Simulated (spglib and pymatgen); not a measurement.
This cell was written in a non-standard basis with a shifted origin.

```xyz
12
Lattice="3.8589 3.1802 -7.0003 2.5538 -1.0217 -8.1512 -8.4909 -0.1991 1.3690" Properties=species:S:1:pos:R:3 pbc="T T T"
Cu    -7.7202     0.0813     0.0037
Cu    -0.9807     0.4580    -9.0136
Cu     1.9878     1.0684    -5.6225
Cu    -2.1979    -0.3300    -4.7565
Er     4.1250     1.7879   -10.6727
Er    -1.3973     2.1993    -5.9126
Er    -1.6047     1.3832   -11.6837
Er     1.3639     1.9936    -8.2926
Pb    -5.5256    -0.0822    -1.8880
Pb    -1.3399     1.3163    -2.7541
Pb    -0.0033    -0.4935    -6.6481
Pb    -4.3085     0.7059    -6.1452
```

Problem. Find the space group, the conventional cell and the occupied Wyckoff positions.

Solution. Hexagonal, point group 6mm, Pearson symbol hP6; the primitive cell holds 6 atoms. Sites, in one of the equivalent choices of origin:

Space group P6₃mc (No. 186); a = 4.548 Å, b = 4.548 Å, c = 7.302 Å, α = 90.00°, β = 90.00°, γ = 120.00°

```tsv
atom	site	symmetry	x	y	z
Er	2a	3m.	0.0000	0.0000	0.0026
Cu	2b	3m.	0.6667	0.3333	0.3360
Pb	2b	3m.	0.3333	0.6667	0.2334
```

Coordinates from mp-16751 of the Materials Project (computed, not measured). Analysis: spglib and pymatgen, 0.01 Å.
